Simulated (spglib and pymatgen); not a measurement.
# ZrCl3 in P-1

Space group P-1 (No. 2); a = 6.208 Å, b = 6.213 Å, c = 7.228 Å, α = 90.26°, β = 115.27°, γ = 117.84°

| atom | site | symmetry | x | y | z |
|---|---|---|---|---|---|
| Zr | 2i | 1 | 0.1426 | 0.8570 | 0.0000 |
| Cl | 2i | 1 | 0.3479 | 0.0747 | 0.7759 |
| Cl | 2i | 1 | 0.3333 | 0.2435 | 0.2657 |
| Cl | 2i | 1 | 0.0002 | 0.4233 | 0.7762 |

### Question
List all atoms of the conventional cell.

### Answer
8 atoms, in fractional coordinates:

```
atom       x       y       z
----  ------  ------  ------
Zr    0.1426  0.8570  0.0000
Zr    0.8574  0.1430  0.0000
Cl    0.3479  0.0747  0.7759
Cl    0.6521  0.9253  0.2241
Cl    0.3333  0.2435  0.2657
Cl    0.6667  0.7565  0.7343
Cl    0.0002  0.4233  0.7762
Cl    0.9998  0.5767  0.2238
```

Structure: Materials Project mp-1100795, relaxed with DFT. By spglib and pymatgen, symprec 0.01 Å.
